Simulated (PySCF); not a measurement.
Gas-phase reaction: CH2CF2 + H2 ⇌ 2 CH2F

Energies from PySCF (xtb for GFN2), thermal terms from the rigid-rotor harmonic-oscillator model, ideal gas at 1 bar. † marks an energy on the PBE0/def2-TZVP geometry and frequencies; other levels use their own. MP2 and CCSD(T) freeze the core. Open shells (unrestricted): CH2F (multiplicity 2); the rest are closed-shell singlets. GFN2 has no spin-polarisation term. CH2F: computed as isolated molecules; such fragments, hydroxides, amides, oligomers or adducts are transient or little studied in the gas. MP2 isn't extrapolated to the basis-set limit; its ΔH°(298 K) is 295.3 kJ in def2-SVP and 297.6 kJ in def2-TZVPP. CCSD(T) isn't extrapolated to the basis-set limit; its ΔH°(298 K) is 283.3 kJ in def2-SVP and 283.0 kJ in def2-TZVPP. The harmonic model lacks anharmonicity and excited electronic states, which grow with temperature; levels with a mode under 35 cm⁻¹ are left out.

```csv
level,"ΔE electronic, kJ","ΔH°(298 K), kJ","ΔS°(298 K), J/K","ΔG°(1400 K), kJ"
CCSD(T)/def2-SVP†,277,283,77,186
GFN2-xTB,338,346,79,244
MP2/def2-TZVPP†,291,298,77,200
PBE0/def2-QZVP†,257,264,77,166
PBE0/def2-SVP†,270,277,77,179
LDA/def2-TZVP†,327,334,77,236
ωB97X-V/def2-TZVP†,273,280,77,182
```
ΔH° is lowest at PBE0/def2-QZVP† and highest at GFN2-xTB. No reference value is set beside these.
